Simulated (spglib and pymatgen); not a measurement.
Eu3S4 in I-43d

Space group I-43d (No. 220); a = b = c = 8.6001 Å, α = β = γ = 90.00°

| atom | site | symmetry | x | y | z |
|---|---|---|---|---|---|
| Eu | 12a | -4.. | 0.0000 | 0.2500 | 0.3750 |
| S | 16c | .3. | 0.0729 | 0.0729 | 0.0729 |

Task: Decompose the zone-centre vibrations into irreducible representations and say which are IR or Raman active.

Result: Point group -43m, 14 atoms in the primitive cell, 42 modes. Γ = A1 + 2A2 + 3E + 5T1 + 6T2. Acoustic: T2. IR active: 5T2. Raman active: A1 + 3E + 5T2. Silent: 2A2 + 5T1. (Labels as in phonopy's character tables, standard setting.)

Structure: Materials Project mp-1103738, relaxed with DFT. (spglib and pymatgen; tolerance 0.01 Å.)
